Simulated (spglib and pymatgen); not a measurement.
This cell was written in a non-standard basis with a shifted origin.

```
CELL_PARAMETERS angstrom
      3.08264    -5.33929    -5.75009
      3.08264     5.33929     0.00000
      3.08264     5.33929     5.75009
ATOMIC_POSITIONS crystal
  Cr 0.66221 0.19185 0.55481
  Cr 0.66221 0.69185 0.05481
  Ge 0.46985 0.24948 0.11245
  Ge 0.85457 0.13421 0.99718
  Ge 0.27748 0.13421 0.42008
  Ge 0.46985 0.82658 0.11245
  Ge 0.04694 0.24948 0.68954
  Ge 0.85457 0.55712 0.99718
  Nd 0.99554 0.77518 0.63814
  Nd 0.32888 0.60851 0.47148
```

Question: Determine the space group and list the independent atoms.

Answer: Hexagonal, point group 6/mmm, Pearson symbol hP10; the primitive cell holds 10 atoms. Sites, in one of the equivalent choices of origin:

Space group P6₃/mmc (No. 194); a = 6.1653 Å, b = 6.1653 Å, c = 5.7501 Å, α = 90.00°, β = 90.00°, γ = 120.00°

| atom | site | symmetry | x | y | z |
|---|---|---|---|---|---|
| Nd | 2d | -6m2 | 0.6667 | 0.3333 | 0.2500 |
| Cr | 2a | -3m. | 0.0000 | 0.0000 | 0.0000 |
| Ge | 6h | mm2 | 0.1924 | 0.3847 | 0.2500 |

The structure is the DFT-relaxed one (GGA, GGA+U or r2SCAN) of Materials Project entry mp-13008. Worked out with spglib and pymatgen to 0.01 Å.
